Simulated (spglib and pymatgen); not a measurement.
This cell was written in a non-standard basis with a shifted origin.

```yaml
crystal:
  lattice:
    - [3.50506, 7.01013, 3.50506]
    - [-3.50506, 0.00000, 3.50506]
    - [3.50506, 0.00000, 3.50506]
  atoms:
    - { symbol: Co, position: [0.28814, 0.67454, 0.02902] }
    - { symbol: Co, position: [0.53742, 0.92382, 0.02902] }
    - { symbol: Co, position: [0.78814, 0.67310, 0.02902] }
    - { symbol: Co, position: [0.03742, 0.42382, 0.53046] }
    - { symbol: Co, position: [0.28814, 0.17310, 0.02902] }
    - { symbol: Co, position: [0.78814, 0.17454, 0.02902] }
    - { symbol: Co, position: [0.03742, 0.42382, 0.02902] }
    - { symbol: Co, position: [0.53742, 0.92382, 0.53046] }
    - { symbol: In, position: [0.16278, 0.92382, 0.65438] }
    - { symbol: In, position: [0.66278, 0.42382, 0.65438] }
    - { symbol: Tm, position: [0.91278, 0.92382, 0.40438] }
    - { symbol: Tm, position: [0.41278, 0.42382, 0.40438] }
```

Reduce this cell to its standard setting and name the space group.

Cubic, point group -43m, Pearson symbol cF24; the primitive cell holds 6 atoms. Sites, in one of the equivalent choices of origin:

Space group F-43m (No. 216); a = b = c = 7.010 Å, α = β = γ = 90.00°

| atom | site | symmetry | x | y | z |
|---|---|---|---|---|---|
| Tm | 4c | -43m | 0.2500 | 0.2500 | 0.2500 |
| In | 4a | -43m | 0.0000 | 0.0000 | 0.0000 |
| Co | 16e | .3m | 0.6254 | 0.6254 | 0.6254 |

Structure: Materials Project mp-1207201, relaxed with DFT. Worked out with spglib and pymatgen to 0.01 Å.
